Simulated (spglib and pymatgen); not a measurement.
## TaTiTe₄ in P-3m1

Space group P-3m1 (No. 164); a = b = 3.7363 Å, c = 14.1328 Å, α = β = 90.00°, γ = 120.00°

```csv
atom,site,symmetry,x,y,z
Ti,1b,-3m.,0.0000,0.0000,0.5000
Ta,1a,-3m.,0.0000,0.0000,0.0000
Te,2d,3m.,0.3333,0.6667,0.1281
Te,2d,3m.,0.6667,0.3333,0.3771
```

### Question
Generate every atomic position in the conventional cell.

### Answer
6 atoms, in fractional coordinates:

```
atom       x       y       z
----  ------  ------  ------
Ti    0.0000  0.0000  0.5000
Ta    0.0000  0.0000  0.0000
Te    0.3333  0.6667  0.1281
Te    0.6667  0.3333  0.8719
Te    0.3333  0.6667  0.6229
Te    0.6667  0.3333  0.3771
```

The structure is the DFT-relaxed one (GGA, GGA+U or r2SCAN) of Materials Project entry mp-1217815. By spglib and pymatgen, symprec 0.01 Å.
